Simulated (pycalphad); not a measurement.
Phase fractions of Al-2.81Mg-2.69Cu (at.%)

CALPHAD calculation (pycalphad, COST 507 light-alloy database (1999)), 1 atm. These are 1990s assessments: newer ones move some temperatures and phases. Phase fractions are per mole of atoms. Diffusion is slow at the low end, where real alloys seldom reach equilibrium.

```json
[
 {"T (°C)": "667", "liquid": "1.000", "fcc": "-", "ALCU_THETA": "-", "SPHASE": "-"},
 {"T (°C)": "627", "liquid": "0.820", "fcc": "0.180", "ALCU_THETA": "-", "SPHASE": "-"},
 {"T (°C)": "587", "liquid": "0.267", "fcc": "0.733", "ALCU_THETA": "-", "SPHASE": "-"},
 {"T (°C)": "547", "liquid": "0.109", "fcc": "0.891", "ALCU_THETA": "-", "SPHASE": "-"},
 {"T (°C)": "507", "liquid": "-", "fcc": "0.996", "ALCU_THETA": "0.004", "SPHASE": "-"},
 {"T (°C)": "467", "liquid": "-", "fcc": "0.962", "ALCU_THETA": "0.020", "SPHASE": "0.018"},
 {"T (°C)": "427", "liquid": "-", "fcc": "0.937", "ALCU_THETA": "0.019", "SPHASE": "0.044"},
 {"T (°C)": "387", "liquid": "-", "fcc": "0.922", "ALCU_THETA": "0.016", "SPHASE": "0.063"},
 {"T (°C)": "347", "liquid": "-", "fcc": "0.911", "ALCU_THETA": "0.012", "SPHASE": "0.077"},
 {"T (°C)": "307", "liquid": "-", "fcc": "0.904", "ALCU_THETA": "0.008", "SPHASE": "0.088"},
 {"T (°C)": "267", "liquid": "-", "fcc": "0.899", "ALCU_THETA": "0.005", "SPHASE": "0.096"},
 {"T (°C)": "227", "liquid": "-", "fcc": "0.896", "ALCU_THETA": "0.002", "SPHASE": "0.102"},
 {"T (°C)": "187", "liquid": "-", "fcc": "0.894", "ALCU_THETA": "-", "SPHASE": "0.106"},
 {"T (°C)": "147", "liquid": "-", "fcc": "0.893", "ALCU_THETA": "-", "SPHASE": "0.107"},
 {"T (°C)": "107", "liquid": "-", "fcc": "0.892", "ALCU_THETA": "-", "SPHASE": "0.108"}
]
```

Database names, with the compositions (at.%) that they take in these runs: ALCU_THETA: Al 67 Cu 32; SPHASE: Al 50 Mg 25 Cu 25.
